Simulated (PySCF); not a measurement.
Gas-phase reaction: 2 C3H8 = C2H4 + 2 C2H6

Method: PySCF energies (xtb for GFN2) plus ideal-gas RRHO corrections (1 bar). Table values come from the NASA 1993 polynomials. † marks an energy on the PBE0/def2-TZVP geometry and frequencies; other levels use their own. CCSD(T) freezes the core. All species are closed-shell singlets. CCSD(T) isn't extrapolated to the basis-set limit; its ΔH°(298 K) is 102.0 kJ in def2-SVP and 94.5 kJ in def2-TZVPP. The harmonic model lacks anharmonicity and excited electronic states, which grow with temperature; levels with a mode under 35 cm⁻¹ are left out. Internal rotation in C3H8, C2H6 is treated as a harmonic vibration of one conformer, which makes the entropy rough.

ΔH° and ΔS° at 298 K: table 94 kJ, 137 J/K; BLYP/def2-TZVP† 58 kJ, 137 J/K; CCSD(T)/def2-SVP† 102 kJ, 137 J/K; GFN2-xTB 138 kJ, 136 J/K.

### Question
With the heat capacities included, give log10 K at 500, 1200, 1400, 1800, 2000 K for each.

### Answer
| T (K) | table | BLYP/def2-TZVP† | CCSD(T)/def2-SVP† | GFN2-xTB |
|---|---|---|---|---|
| 500 | -2.7 | 1.1 | -3.5 | -7.3 |
| 1200 | 2.9 | 4.5 | 2.6 | 1.0 |
| 1400 | 3.4 | 4.8 | 3.1 | 1.8 |
| 1800 | 4.1 | 5.1 | 3.9 | 2.8 |
| 2000 | 4.3 | 5.3 | 4.1 | 3.2 |
Ten kJ in ΔG° is worth 1.04 decades in K at 500 K and 0.26 at 2000 K. Holding ΔH° and ΔS° at their 298 K values would give 4.7 (table), 5.7 (BLYP/def2-TZVP†), 4.5 (CCSD(T)/def2-SVP†) at 2000 K.
